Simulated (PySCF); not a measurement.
Gas-phase reaction: 3 OH + 3 SiHCl2 = 2 SiCl3OH + H3SiOH

Computed with PySCF and rigid-rotor harmonic-oscillator thermochemistry at 1 bar. † marks an energy on the PBE0/def2-TZVP geometry and frequencies; other levels use their own. MP2 freezes the core. 6-31G* has spherical d functions here. Open shells (unrestricted): OH (multiplicity 2), SiHCl2 (multiplicity 2); the rest are closed-shell singlets. Spin-orbit splitting is ignored; it lowers the true energy and changes the entropy of OH. B3LYP is the form with VWN-RPA correlation. SiHCl2, SiCl3OH, H3SiOH: computed as isolated molecules; such fragments, hydroxides, amides, oligomers or adducts are transient or little studied in the gas. MP2 isn't extrapolated to the basis-set limit.

```
level               ΔH°(298 K), kJ
------------------  --------------
B3LYP/6-31G*                   [?]
B3LYP/def2-TZVP†               [?]
MP2/def2-TZVPP†              -1680
PBE/def2-TZVP†                 [?]
r2SCAN/def2-TZVP†            -1529
ωB97X-V/def2-TZVP†           -1596
```

Question: Some entries are withheld; supply them.

Answer: 
- B3LYP/6-31G*, ΔH°(298 K), kJ: -1472
- B3LYP/def2-TZVP†, ΔH°(298 K), kJ: -1503
- PBE/def2-TZVP†, ΔH°(298 K), kJ: -1530
